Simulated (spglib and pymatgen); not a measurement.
# Be$_{3}$Ni in P6₃/mmc

Space group P6₃/mmc (No. 194); a = 4.582 Å, b = 4.582 Å, c = 3.686 Å, α = 90.00°, β = 90.00°, γ = 120.00°

```json
[
 {"atom": "Be", "site": "6h", "symmetry": "mm2", "x": "0.1669", "y": "0.3337", "z": "0.2500"},
 {"atom": "Ni", "site": "2d", "symmetry": "-6m2", "x": "0.6667", "y": "0.3333", "z": "0.2500"}
]
```

### Question
Decompose the zone-centre vibrations into irreducible representations and say which are IR or Raman active.

### Answer
Point group 6/mmm, 8 atoms in the primitive cell, 24 modes. Γ = A1g + A2g + 2B1g + E1g + 3E2g + 2A2u + B1u + B2u + 3E1u + E2u. Acoustic: A2u + E1u. IR active: A2u + 2E1u. Raman active: A1g + E1g + 3E2g. Silent: A2g + 2B1g + B1u + B2u + E2u. (Labels as in phonopy's character tables, standard setting.)

Structure: Materials Project mp-984315, relaxed with DFT. Analysis: spglib and pymatgen, 0.01 Å.
